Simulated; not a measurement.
**VSi₂ structure problem**

Space group I4/mmm (No. 139); a = 3.111 Å, b = 3.111 Å, c = 7.753 Å, α = 90.00°, β = 90.00°, γ = 90.00°

```csv
atom,site,symmetry,x,y,z
V,2a,4/mmm,0.0000,0.0000,0.0000
Si,4e,4mm,0.0000,0.0000,0.3356
```

Task: Compute the powder pattern for neutron radiation (λ = 1.5401 Å).

Result: Simulated powder pattern, neutron, λ = 1.5401 Å (kinematic, ideal powder, no thermal factors, coherent scattering alone; the 30 strongest lines at most, above 1 %, up to 2θ = 90°):

```json
[
 {"2θ (°)": "22.91", "d (Å)": "3.877", "I/Imax (%)": "27", "hkl": "(002)"},
 {"2θ (°)": "30.94", "d (Å)": "2.887", "I/Imax (%)": "69", "hkl": "(101)"},
 {"2θ (°)": "40.99", "d (Å)": "2.200", "I/Imax (%)": "60", "hkl": "(110)"},
 {"2θ (°)": "45.58", "d (Å)": "1.988", "I/Imax (%)": "100", "hkl": "(103)"},
 {"2θ (°)": "46.82", "d (Å)": "1.938", "I/Imax (%)": "9.3", "hkl": "(004)"},
 {"2θ (°)": "47.47", "d (Å)": "1.913", "I/Imax (%)": "28", "hkl": "(112)"},
 {"2θ (°)": "59.35", "d (Å)": "1.555", "I/Imax (%)": "33", "hkl": "(200)"},
 {"2θ (°)": "63.95", "d (Å)": "1.454", "I/Imax (%)": "23", "hkl": "(114)"},
 {"2θ (°)": "64.48", "d (Å)": "1.444", "I/Imax (%)": "17", "hkl": "(202)"},
 {"2θ (°)": "67.40", "d (Å)": "1.388", "I/Imax (%)": "14", "hkl": "(105)"},
 {"2θ (°)": "68.44", "d (Å)": "1.369", "I/Imax (%)": "36", "hkl": "(211)"},
 {"2θ (°)": "73.16", "d (Å)": "1.292", "I/Imax (%)": "12", "hkl": "(006)"},
 {"2θ (°)": "77.90", "d (Å)": "1.225", "I/Imax (%)": "90", "hkl": "(213)"},
 {"2θ (°)": "78.81", "d (Å)": "1.213", "I/Imax (%)": "17", "hkl": "(204)"},
 {"2θ (°)": "87.44", "d (Å)": "1.114", "I/Imax (%)": "40", "hkl": "(116)"},
 {"2θ (°)": "88.88", "d (Å)": "1.100", "I/Imax (%)": "20", "hkl": "(220)"}
]
```

Cell and atoms are relaxed ones (PBEsol, not spin-polarised, no dispersion term). This is a model phase: the elements were set into a structure type, and it need not exist. (spglib and pymatgen; tolerance 0.01 Å.)
